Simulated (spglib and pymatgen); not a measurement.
```cif
data_Ba2Cd6Ga2
_chemical_formula_sum 'Ba2 Cd6 Ga2'
_space_group_name_H-M_alt 'I4mm'
_space_group_IT_number 107
_space_group_name_Hall 'I 4 -2'
_cell_length_a 4.79830
_cell_length_b 4.79830
_cell_length_c 11.68196
_cell_angle_alpha 90.000
_cell_angle_beta 90.000
_cell_angle_gamma 90.000
loop_
_atom_site_label
_atom_site_type_symbol
_atom_site_symmetry_multiplicity
_atom_site_Wyckoff_symbol
_atom_site_fract_x
_atom_site_fract_y
_atom_site_fract_z
_atom_site_occupancy
Ba1 Ba 2 a 0.00000 0.00000 0.00379 1
Cd1 Cd 4 b 0.00000 0.50000 0.24347 1
Cd2 Cd 2 a 0.00000 0.00000 0.38776 1
Ga1 Ga 2 a 0.00000 0.00000 0.62151 1
```

Do the factor-group analysis of the Γ-point phonons.

Point group 4mm, 5 atoms in the primitive cell, 15 modes. Γ = 4A1 + B1 + 5E. Acoustic: A1 + E. IR active: 3A1 + 4E. Raman active: 3A1 + B1 + 4E. Silent: none. (Labels as in phonopy's character tables, standard setting.)

Which tensor components does the point group allow?


- Point group: 4mm
- Centre of inversion: no
- Chiral (Sohncke) group: no
- Spontaneous polarisation: allowed, components z
- Dielectric tensor: 2 independent; non-zero ε11, ε22, ε33
- Piezoelectric tensor: 3 independent; non-zero d15, d24, d31, d32, d33
- Elastic tensor: 6 independent; non-zero C11, C12, C13, C22, C23, C33, C44, C55, C66

(Cartesian frame: a along x, b in the xy plane; Voigt indices.)

The structure is the DFT-relaxed one (GGA, GGA+U or r2SCAN) of Materials Project entry mp-1227962. (spglib and pymatgen; tolerance 0.01 Å.)
